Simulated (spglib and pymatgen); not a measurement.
Space group P6₃/mmc (No. 194); a = 3.092 Å, b = 3.092 Å, c = 17.814 Å, α = 90.00°, β = 90.00°, γ = 120.00°

| atom | site | symmetry | x | y | z |
|---|---|---|---|---|---|
| Ti | 4f | 3m. | 0.3333 | 0.6667 | 0.1330 |
| Ti | 2a | -3m. | 0.0000 | 0.0000 | 0.0000 |
| Ge | 2b | -6m2 | 0.0000 | 0.0000 | 0.2500 |
| C | 4f | 3m. | 0.6667 | 0.3333 | 0.0720 |

All Ti atoms are moved by 0.15 Å along [010], the rest is kept.

Q: Give the symmetry of the changed crystal and its independent sites.

A: Orthorhombic, point group mm2 (order 4, from 24), Pearson symbol oS24. Sites in one of the equivalent settings:

Space group Ama2 (No. 40); a = 17.814 Å, b = 5.356 Å, c = 3.092 Å, α = β = γ = 90.00°

```csv
atom,site,symmetry,x,y,z
Ti,8c,1,0.1330,0.1667,0.5485
Ti,4a,..2,0.0000,0.0000,0.0485
Ge,4b,m..,0.2500,0.0000,0.0000
C,8c,1,0.0720,0.3333,0.0000
```

Coordinates from mp-1095505 of the Materials Project (computed, not measured). By spglib and pymatgen, symprec 0.01 Å.
